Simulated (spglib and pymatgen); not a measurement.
A powder of Tm2Zn17 is hexagonal.

Simulated powder pattern, Cu Kα, λ = 1.54184 Å (kinematic, ideal powder, no thermal factors, no anomalous dispersion; the 18 strongest lines at most, above 1 %, up to 2θ = 90°):

| 2θ (°) | I/Imax (%) |
|---|---|
| 28.54 | 28 |
| 32.98 | 7.8 |
| 34.48 | 42 |
| 36.83 | 8.6 |
| 38.71 | 30 |
| 40.03 | 56 |
| 40.42 | 100 |
| 41.56 | 31 |
| 43.80 | 13 |
| 45.35 | 24 |
| 55.07 | 8.9 |
| 58.19 | 10 |
| 59.07 | 17 |
| 60.83 | 9.7 |
| 65.80 | 18 |
| 72.72 | 20 |
| 75.06 | 21 |
| 87.40 | 15 |

Problem. Index the lines and give the lattice centring and cell parameters.

Solution. Centring P, a = 9.009 Å, b = 9.009 Å, c = 8.691 Å, α = 90.00°, β = 90.00°, γ = 120.00°. Lines: 28.54° (1 1 -2 2), 32.98° (1 0 -1 3), 34.48° (3 0 -3 0), 36.83° (2 1 -3 2), 38.71° (2 0 -2 3), 40.03° (2 2 -4 0), 40.42° (3 0 -3 2), 41.56° (0004), 43.80° (2 1 -3 3), 45.35° (2 2 -4 2), 55.07° (3 0 -3 4), 58.19° (4 1 -5 2), 59.07° (2 2 -4 4), 60.83° (3 2 -5 3), 65.80° (3 3 -6 2), 72.72° (6 0 -6 0), 75.06° (3 0 -3 6), 87.40° (6 0 -6 4). The structure behind the pattern has space group P6₃/mmc (No. 194); the lines alone need not fix it.

Structure: Materials Project mp-1196915, relaxed with DFT. Worked out with spglib and pymatgen to 0.01 Å.
